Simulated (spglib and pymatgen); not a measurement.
# Sm2C(NO)2 in P-3m1

Space group P-3m1 (No. 164); a = 3.8558 Å, b = 3.8558 Å, c = 8.3082 Å, α = 90.00°, β = 90.00°, γ = 120.00°

```tsv
atom	site	symmetry	x	y	z
Sm	2d	3m.	0.3333	0.6667	0.1791
C	1b	-3m.	0.0000	0.0000	0.5000
N	2c	3m.	0.0000	0.0000	0.3511
O	2d	3m.	0.6667	0.3333	0.1032
```

In a 2×2×2 supercell of the conventional cell, repeated periodically, the C atom at (0.0000, 0.0000, 0.5000) of the first cell is removed; no atom relaxes.

Q: What space group results, and how do the sites split?

A: Trigonal, point group -3m (order 12, from 12), Pearson symbol hP55. (No energy is implied.) Sites in one of the equivalent settings:

Space group P-3m1 (No. 164); a = b = 7.712 Å, c = 16.616 Å, α = β = 90.00°, γ = 120.00°

| atom | site | symmetry | x | y | z |
|---|---|---|---|---|---|
| Sm | 6i | .m. | 0.3333 | 0.1667 | 0.1604 |
| Sm | 6i | .m. | 0.1667 | 0.3333 | 0.3396 |
| Sm | 2d | 3m. | 0.3333 | 0.6667 | 0.1604 |
| Sm | 2d | 3m. | 0.6667 | 0.3333 | 0.3396 |
| C | 1b | -3m. | 0.0000 | 0.0000 | 0.5000 |
| C | 3e | .2/m. | 0.0000 | 0.5000 | 0.0000 |
| C | 3f | .2/m. | 0.5000 | 0.5000 | 0.5000 |
| N | 2c | 3m. | 0.0000 | 0.0000 | 0.0744 |
| N | 2c | 3m. | 0.0000 | 0.0000 | 0.4256 |
| N | 6i | .m. | 0.5000 | 0.5000 | 0.0744 |
| N | 6i | .m. | 0.5000 | 0.5000 | 0.4256 |
| O | 6i | .m. | 0.1667 | 0.3333 | 0.1984 |
| O | 6i | .m. | 0.3333 | 0.1667 | 0.3016 |
| O | 2d | 3m. | 0.6667 | 0.3333 | 0.1984 |
| O | 2d | 3m. | 0.3333 | 0.6667 | 0.3016 |

The structure is the DFT-relaxed one (GGA, GGA+U or r2SCAN) of Materials Project entry mp-9499. (spglib and pymatgen; tolerance 0.01 Å.)
